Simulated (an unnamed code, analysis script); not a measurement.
# Co3Sn2S2: how near to magnetism, part 2 of 2

Aim: the energy of Co3Sn2S2 as its total moment is fixed at a series of values, and its answer to a field.

unnamed code; PBE, PAW set soft_2.

So far. Step 3 (Mesh refined): The run ends ferromagnetic, with a net moment of 0.968 μB a cell, against 0.967 μB on the first mesh. Step 4 (The non-magnetic reference): The free collinear run lies 29.2 meV below it.

**5. Without spin, levels printed**

Level of this step: unnamed-code DFT without spin polarisation; PBE, PAW default (unnamed code).

The input, input.yaml:

```yaml
crystal:
  lattice:
    - [2.678695, 1.5465452793, 4.3758]
    - [-2.678695, 1.5465452793, 4.3758]
    - [0.0, -3.0930905587, 4.3758]
  atoms:
    - { symbol: Co, position: [0.0, 0.0, 0.5] }
    - { symbol: Co, position: [0.5, 0.0, 0.0] }
    - { symbol: Co, position: [0.0, 0.5, 0.0] }
    - { symbol: Sn, position: [0.5, 0.5, 0.5] }
    - { symbol: Sn, position: [0.0, 0.0, 0.0] }
    - { symbol: S, position: [0.283, 0.283, 0.283] }
    - { symbol: S, position: [0.717, 0.717, 0.717] }
kpoints:
  mp_grid: { grid: [9, 9, 9] }
hamiltonian:
  xc: pbe
scf:
  occupations: { method: fermi_dirac, width: 0.05 }
  max_iter: 120
  convergence: { dr2_threshold: 1.0e-08 }
basis:
  ecutwfc: 420.0
output:
  eigenvalues: true
```

The run is started by

```console
$ dft run input.yaml --threads 1 --pin off --max-ram 2560MiB --backend cpu --events-out ev --progress --plain --runs-dir out
```

Numbers of over 12 decimals in the logs are rounded to 6 here.

The log of the run:

```text
[...]
Crystal: 7 atoms, lattice volume = 108.766 Å³
Basis set: ecut = 420 eV, 2109 PW (Γ)
Bands: 55, of which v1, the nominal top of the filled ones, is band 46 counted from 1 (45 counted from 0)
Symmetry: 12 space group operations
[...]
k-points: 85 of 729
[...]
--- Band table (eV; the first three rows and the last of 85) ---
  k-point 0: bands = [... 42 lower, 13.2229, 13.3149, 13.3149, 14.1015, 14.2860, 14.2860, 14.3882, 14.8533, ... 5 higher]
  k-point 1: bands = [... 42 lower, 13.2180, 13.3396, 13.3420, 14.1316, 14.2905, 14.3349, 14.6397, 14.9345, ... 5 higher]
  k-point 2: bands = [... 42 lower, 13.1953, 13.3586, 13.3996, 14.2342, 14.2522, 14.4963, 15.0514, 15.4411, ... 5 higher]
  k-point 84: bands = [... 42 lower, 13.1880, 13.5783, 13.6710, 14.2636, 14.5681, 14.5924, 16.0861, 16.6173, ... 5 higher]
[key lines of the parts left out:]
SCF converged after 9 iterations
Free energy (F): -29233.363170 eV
Fermi energy:    14.142390 eV
```

The job ended after 48 s (1 thread of Arm Neoverse N1, shared host; peak memory 0.6 GiB).

**6. Total moment fixed at 0.5 μB**

Two Fermi levels, one a spin, hold the total moment exactly, which reaches states that a free run would leave.

input.yaml, the sections that differ from step 5:

```yaml
crystal:
  lattice:
    - [2.678695, 1.5465452793, 4.3758]
    - [-2.678695, 1.5465452793, 4.3758]
    - [0.0, -3.0930905587, 4.3758]
  atoms:
    - { symbol: Co, position: [0.0, 0.0, 0.5], spin: 0.1666 }
    - { symbol: Co, position: [0.5, 0.0, 0.0], spin: 0.1667 }
    - { symbol: Co, position: [0.0, 0.5, 0.0], spin: 0.1667 }
    - { symbol: Sn, position: [0.5, 0.5, 0.5] }
    - { symbol: Sn, position: [0.0, 0.0, 0.0] }
    - { symbol: S, position: [0.283, 0.283, 0.283] }
    - { symbol: S, position: [0.717, 0.717, 0.717] }
magnetization:
  spin_polarized: true
  initial_magnetization: 0.5
  spin_locking: { lock_magnetization: hard }
# kpoints, hamiltonian, scf, basis: as in step 5
# output: removed
```

The log of the run:

```text
[...]
Crystal: 7 atoms, lattice volume = 108.766 Å³
Basis set: ecut = 420 eV, 2109 PW (Γ)
Bands: 55, of which v1, the nominal top of the filled ones, is band 46 counted from 1 (45 counted from 0)
Symmetry: 4 space group operations
[...]
k-points: 205 of 729
[...]
Starting moments: Σ|m| = 0.5 μB on 3 of 7 sites
[...]
SCF iter   1: F=—  HF=-29226.104216 eV  |F-HF|=—  |Δ(HF+E_count)|=         —  Δρ=4.69e-2 (↑4.69e-2 ↓4.27e-2)  dr2=1.22e1  dr2_m=2.35e-2  M=0.500 μB ∫|m|=0.577 μB  β_m=0.30  ethr=3.10e-3  ⟨swp⟩=6.1  Hψ=85213  notcnv=0  defer=47
[...]
SCF iter  16: F=-29233.375370 eV  HF=-29233.375370 eV  |F-HF|=2.23e-9  |Δ(HF+E_count)|=  5.75e-10  Δρ=7.99e-7 (↑7.75e-7 ↓7.99e-7)  dr2=2.47e-9  dr2_m=3.41e-12  M=0.500 μB ∫|m|=0.677 μB  ethr=7.78e-12  ⟨swp⟩=1.0  Hψ=51965  notcnv=0
SCF 1 converged in 16 iterations: F = -29233.375370 eV  dr2 = 2.47e-9
[...]
SCF converged after 16 iterations
Stability checked in part: among states of this total moment the steps that led to this state did not find it unstable. No probe was made; neither looks for a lower state of another moment (fixed_total_moment; see scf.lower_state_search)
Magnetization: 0.5000 μB (45.7500 up, 45.2500 down)
Absolute magnetization: 0.6765 μB (∫|ρ↑−ρ↓|, with the PAW one-centre terms)
[...]
Per-site moments (μB) at R_I (Å): [(0.186759, 0.896559), (0.186762, 0.896559), (0.186762, 0.896559), (-0.00562071, 1.1049616875), (-0.0082703, 1.105216), (0.000453379, 0.896559), (0.000453379, 0.896559)]
Free energy (F): -29233.375370 eV
[...]
Internal energy: -29233.331470 eV  (E = F + TS)
E sigma→0 (E₀):  -29233.353420 eV
Entropy (-TS):   -0.043900 eV (-6.271 meV/atom)
Fermi energy:    14.145164 (↑ 14.104015, ↓ 14.186314) eV
[...]
```

Wall time 6.9 min (1 thread); peak memory 1.6 GiB.

The energy is -12.2 meV from the state without spin, and the largest site carries 0.187 μB.

**7. Total moment fixed at 1 μB**

input.yaml, the sections that differ from step 6:

```yaml
crystal:
  lattice:
    - [2.678695, 1.5465452793, 4.3758]
    - [-2.678695, 1.5465452793, 4.3758]
    - [0.0, -3.0930905587, 4.3758]
  atoms:
    - { symbol: Co, position: [0.0, 0.0, 0.5], spin: 0.3334 }
    - { symbol: Co, position: [0.5, 0.0, 0.0], spin: 0.3333 }
    - { symbol: Co, position: [0.0, 0.5, 0.0], spin: 0.3333 }
    - { symbol: Sn, position: [0.5, 0.5, 0.5] }
    - { symbol: Sn, position: [0.0, 0.0, 0.0] }
    - { symbol: S, position: [0.283, 0.283, 0.283] }
    - { symbol: S, position: [0.717, 0.717, 0.717] }
magnetization:
  spin_polarized: true
  initial_magnetization: 1.0
  spin_locking: { lock_magnetization: hard }
# kpoints, hamiltonian, scf, basis: as in step 6
```

The log of the run:

```text
[...]
Crystal: 7 atoms, lattice volume = 108.766 Å³
Basis set: ecut = 420 eV, 2109 PW (Γ)
Bands: 56, of which v1, the nominal top of the filled ones, is band 46 counted from 1 (45 counted from 0)
Symmetry: 4 space group operations
[...]
k-points: 205 of 729
[...]
Starting moments: Σ|m| = 1 μB on 3 of 7 sites
[...]
Per-site moments (μB) at R_I (Å): [(0.354157, 0.896559), (0.354158, 0.896559), (0.354158, 0.896559), (-0.00449801, 1.1049616875), (-0.010172, 1.105216), (0.00763726, 0.896559), (0.00763726, 0.896559)]
Free energy (F): -29233.391786 eV
[...]
Internal energy: -29233.371223 eV  (E = F + TS)
E sigma→0 (E₀):  -29233.381504 eV
Entropy (-TS):   -0.020563 eV (-2.938 meV/atom)
Fermi energy:    14.106511 (↑ 14.106511, ↓ 13.989195) eV
[...]
[key lines of the parts left out:]
SCF converged after 15 iterations
Magnetization: 1.0000 μB (46.0000 up, 45.0000 down)
```

The job ended after 6.5 min (1 thread; peak memory 1.6 GiB).

The energy is -28.6 meV from the state without spin, and the largest site carries 0.354 μB.

**8. Total moment fixed at 2.5 μB**

input.yaml, the sections that differ from step 7:

```yaml
crystal:
  lattice:
    - [2.678695, 1.5465452793, 4.3758]
    - [-2.678695, 1.5465452793, 4.3758]
    - [0.0, -3.0930905587, 4.3758]
  atoms:
    - { symbol: Co, position: [0.0, 0.0, 0.5], spin: 0.8334 }
    - { symbol: Co, position: [0.5, 0.0, 0.0], spin: 0.8333 }
    - { symbol: Co, position: [0.0, 0.5, 0.0], spin: 0.8333 }
    - { symbol: Sn, position: [0.5, 0.5, 0.5] }
    - { symbol: Sn, position: [0.0, 0.0, 0.0] }
    - { symbol: S, position: [0.283, 0.283, 0.283] }
    - { symbol: S, position: [0.717, 0.717, 0.717] }
magnetization:
  spin_polarized: true
  initial_magnetization: 2.5
  spin_locking: { lock_magnetization: hard }
# kpoints, hamiltonian, scf, basis: as in step 7
```

The log of the run:

```text
[...]
Crystal: 7 atoms, lattice volume = 108.766 Å³
Basis set: ecut = 420 eV, 2109 PW (Γ)
Bands: 57, of which v1, the nominal top of the filled ones, is band 46 counted from 1 (45 counted from 0)
Symmetry: 4 space group operations
[...]
k-points: 205 of 729
[...]
Starting moments: Σ|m| = 2.5 μB on 3 of 7 sites
[...]
Per-site moments (μB) at R_I (Å): [(0.812177, 0.896559), (0.812176, 0.896559), (0.812176, 0.896559), (1.2712466331505818e-5, 1.1049616875), (-0.00144114, 1.105216), (0.031435, 0.896559), (0.031435, 0.896559)]
Free energy (F): -29233.093450 eV
[...]
Internal energy: -29233.023487 eV  (E = F + TS)
E sigma→0 (E₀):  -29233.058468 eV
Entropy (-TS):   -0.069964 eV (-9.995 meV/atom)
Fermi energy:    13.963797 (↑ 14.183950, ↓ 13.743644) eV
[...]
[key lines of the parts left out:]
SCF converged after 17 iterations
Magnetization: 2.5000 μB (46.7500 up, 44.2500 down)
```

Wall time 7.3 min (1 thread); peak memory 1.7 GiB.

The energy is 270 meV from the state without spin, and the largest site carries 0.812 μB.

**9. Total moment fixed at 4.5 μB**

input.yaml, the sections that differ from step 8:

```yaml
crystal:
  lattice:
    - [2.678695, 1.5465452793, 4.3758]
    - [-2.678695, 1.5465452793, 4.3758]
    - [0.0, -3.0930905587, 4.3758]
  atoms:
    - { symbol: Co, position: [0.0, 0.0, 0.5], spin: 1.5 }
    - { symbol: Co, position: [0.5, 0.0, 0.0], spin: 1.5 }
    - { symbol: Co, position: [0.0, 0.5, 0.0], spin: 1.5 }
    - { symbol: Sn, position: [0.5, 0.5, 0.5] }
    - { symbol: Sn, position: [0.0, 0.0, 0.0] }
    - { symbol: S, position: [0.283, 0.283, 0.283] }
    - { symbol: S, position: [0.717, 0.717, 0.717] }
magnetization:
  spin_polarized: true
  initial_magnetization: 4.5
  spin_locking: { lock_magnetization: hard }
# kpoints, hamiltonian, scf, basis: as in step 8
```

The log of the run:

```text
[...]
Crystal: 7 atoms, lattice volume = 108.766 Å³
Basis set: ecut = 420 eV, 2109 PW (Γ)
Bands: 58, of which v1, the nominal top of the filled ones, is band 46 counted from 1 (45 counted from 0)
Symmetry: 12 space group operations
[...]
k-points: 85 of 729
[...]
Starting moments: Σ|m| = 4.5 μB on 3 of 7 sites
[...]
Per-site moments (μB) at R_I (Å): [(1.321330, 0.896559), (1.321330, 0.896559), (1.321330, 0.896559), (0.046972, 1.104962), (0.056806, 1.105216), (0.079482, 0.896559), (0.079482, 0.896559)]
Free energy (F): -29232.382554 eV
[...]
Internal energy: -29232.330105 eV  (E = F + TS)
E sigma→0 (E₀):  -29232.356330 eV
Entropy (-TS):   -0.052449 eV (-7.493 meV/atom)
Fermi energy:    14.260833 (↑ 14.842140, ↓ 13.679526) eV
[...]
[key lines of the parts left out:]
SCF converged after 16 iterations
Magnetization: 4.5000 μB (47.7500 up, 43.2500 down)
```

Elapsed: 3.1 min, on 1 thread; peak memory 0.9 GiB.

The energy is 981 meV from the state without spin, and the largest site carries 1.32 μB.

5 more runs differ from these in the same keys alone and are tabled below.

**10. No field, tight threshold**

A field gives a second route to the same curve. A thousand tesla shift each spin by 58 meV, and the threshold is tightened so that small induced moments are resolved.

The input, input.yaml:

```yaml
crystal:
  lattice:
    - [2.678695, 1.5465452793, 4.3758]
    - [-2.678695, 1.5465452793, 4.3758]
    - [0.0, -3.0930905587, 4.3758]
  atoms:
    - { symbol: Co, position: [0.0, 0.0, 0.5], spin: 0.34 }
    - { symbol: Co, position: [0.5, 0.0, 0.0], spin: 0.34 }
    - { symbol: Co, position: [0.0, 0.5, 0.0], spin: 0.34 }
    - { symbol: Sn, position: [0.5, 0.5, 0.5] }
    - { symbol: Sn, position: [0.0, 0.0, 0.0] }
    - { symbol: S, position: [0.283, 0.283, 0.283] }
    - { symbol: S, position: [0.717, 0.717, 0.717] }
magnetization:
  spin_polarized: true
kpoints:
  mp_grid: { grid: [9, 9, 9] }
hamiltonian:
  xc: pbe
scf:
  occupations: { method: fermi_dirac, width: 0.05 }
  max_iter: 120
  convergence: { dr2_threshold: 1.0e-10 }
basis:
  ecutwfc: 420.0
```

The log of the run:

```text
[...]
Crystal: 7 atoms, lattice volume = 108.766 Å³
Basis set: ecut = 420 eV, 2109 PW (Γ)
Bands: 56, of which v1, the nominal top of the filled ones, is band 46 counted from 1 (45 counted from 0)
Symmetry: 12 space group operations
[...]
k-points: 85 of 729
[...]
Starting moments: Σ|m| = 1.02 μB on 3 of 7 sites
[...]
Per-site moments (μB) at R_I (Å): [(0.344042, 0.896559), (0.344042, 0.896559), (0.344042, 0.896559), (-0.00465949, 1.104962), (-0.010238, 1.105216), (0.00705388, 0.896559), (0.00705388, 0.896559)]
Free energy (F): -29233.392424 eV
[...]
Internal energy: -29233.369226 eV  (E = F + TS)
E sigma→0 (E₀):  -29233.380825 eV
Entropy (-TS):   -0.023198 eV (-3.314 meV/atom)
Fermi energy:    14.105325 eV
[...]
[key lines of the parts left out:]
SCF converged after 14 iterations
Magnetization: 0.9685 μB (45.9842 up, 45.0158 down)
```

Run time: 2.7 min. Hardware: 1 thread; peak memory 0.89 GiB.

The net moment is 0.968 μB a cell.

**11. Field of 1500 T**

input.yaml, as its differences from that of step 10:

```diff
@@ -15,2 +15,3 @@
   spin_polarized: true
+  magnetic_field: 1500.0
 kpoints:
```

The log of the run:

```text
[...]
Crystal: 7 atoms, lattice volume = 108.766 Å³
Basis set: ecut = 420 eV, 2109 PW (Γ)
Bands: 56, of which v1, the nominal top of the filled ones, is band 46 counted from 1 (45 counted from 0)
Symmetry: 12 space group operations
[...]
k-points: 85 of 729
[...]
Starting moments: Σ|m| = 1.02 μB on 3 of 7 sites
[...]
Per-site moments (μB) at R_I (Å): [(0.356521, 0.896559), (0.356521, 0.896559), (0.356521, 0.896559), (-0.00445002, 1.104962), (-0.010105, 1.105216), (0.0078044, 0.896559), (0.0078044, 0.896559)]
Free energy (F): -29233.478714 eV
[...]
Internal energy: -29233.457753 eV  (E = F + TS)
E sigma→0 (E₀):  -29233.468233 eV
Entropy (-TS):   -0.020961 eV (-2.994 meV/atom)
Fermi energy:    14.020312 eV
[...]
[key lines of the parts left out:]
SCF converged after 16 iterations
Magnetization: 1.0079 μB (46.0040 up, 44.9960 down)
```

It took 2.7 min on 1 thread; peak memory 0.87 GiB.

The net moment is 1.01 μB a cell.

2 more runs differ from these in the same keys alone and are tabled below.

**12. Side runs that gave no result**

| changed | outcome |
| --- | --- |
| hamiltonian.hubbard | cut off at the time limit |

**13. Analysis**

The energy less the state without spin by total moment:

| total moment (μB/cell) | energy less the state without spin (meV/cell) |
| --- | --- |
| 0.00 | 0 |
| 0.50 | -12.2 |
| 1.00 | -28.6 |
| 1.50 | 57.3 |
| 2.00 | 162 |
| 2.50 | 270 |
| 3.00 | 386 |
| 3.50 | 531 |
| 4.00 | 726 |
| 4.50 | 981 |

The field that holds a moment is half the difference of the two Fermi levels over μB.

Field that holds the moment against total moment:

| total moment (μB/cell) | field that holds the moment (T) |
| --- | --- |
| 0.50 | -711 |
| 1.00 | 1013 |
| 1.50 | 3471 |
| 2.00 | 3686 |
| 2.50 | 3803 |
| 3.00 | 4356 |
| 3.50 | 5803 |
| 4.00 | 7731 |
| 4.50 | 10043 |

Site moments:

| total (μB) | Co no. 1 (μB) | Co no. 2 (μB) | Co no. 3 (μB) | Sn no. 4 (μB) | Sn no. 5 (μB) | S no. 6 (μB) | S no. 7 (μB) |
| --- | --- | --- | --- | --- | --- | --- | --- |
| 0.5 | 0.1868 | 0.1868 | 0.1868 | -0.0056 | -0.0083 | 5.00e-4 | 5.00e-4 |
| 1 | 0.3542 | 0.3542 | 0.3542 | -0.0045 | -0.0102 | 0.0076 | 0.0076 |
| 1.5 | 0.5058 | 0.5058 | 0.5058 | -0.003 | -0.0075 | 0.0163 | 0.0163 |
| 2 | 0.6609 | 0.6609 | 0.6609 | -0.0023 | -0.0054 | 0.0236 | 0.0236 |
| 2.5 | 0.8122 | 0.8122 | 0.8122 | 0 | -0.0014 | 0.0314 | 0.0314 |
| 3 | 0.9543 | 0.9543 | 0.9543 | 0.0071 | 0.006 | 0.0416 | 0.0416 |
| 3.5 | 1.085 | 1.085 | 1.085 | 0.018 | 0.02 | 0.0547 | 0.0547 |
| 4 | 1.208 | 1.208 | 1.208 | 0.0302 | 0.037 | 0.0671 | 0.0671 |
| 4.5 | 1.321 | 1.321 | 1.321 | 0.047 | 0.0568 | 0.0795 | 0.0795 |

The total moment by field:

| field (T) | total moment (μB/cell) |
| --- | --- |
| 0 | 0.968 |
| 300 | 0.985 |
| 600 | 0.993 |
| 1500 | 1.01 |

Three Landau terms miss the curve as a whole or at its small-moment end, and no Stoner analysis is made here.

**14. Outcome**

| Quantity | Value |
| --- | --- |
| state of the free run | ferromagnetic |
| net moment of the free run | 0.968 μB |
| energy of the free run from the state without spin | -29.2 meV a cell |
| lowest of the fixed moments tried | M = 1 μB, -28.6 meV |
| dM/dB between 0 and 300 T | 0.0553 μB a cell per 1000 T |

**Reading.** At this level the system is magnetic: the free run keeps 0.344 μB on the largest site. No other order was typed. Among the fixed moments, E(M) falls 28.6 meV below the state without spin and is lowest near 1 μB on this grid. The field acts on spins alone. The 13 fixed-moment and field runs took 64 min of wall time, added up. Energies are free energies at a smearing of 0.05 eV, and with partly filled levels differences shift, at times strongly, as the smearing goes to zero.

[Logs and program files are shortened in this print: banners, set-up blocks, solver, clock and traceback lines can be left out without a mark of their own.]

[Logs are printed without paths, hosts, clocks, repeated set-up lines and the standing remarks that a program may print on its own settings, such as how far it seeks lower states.]

[Hosts, paths, dates, database ids (printed as entryN), source tags and the programs' standing remarks are cut or masked in the printed files.]
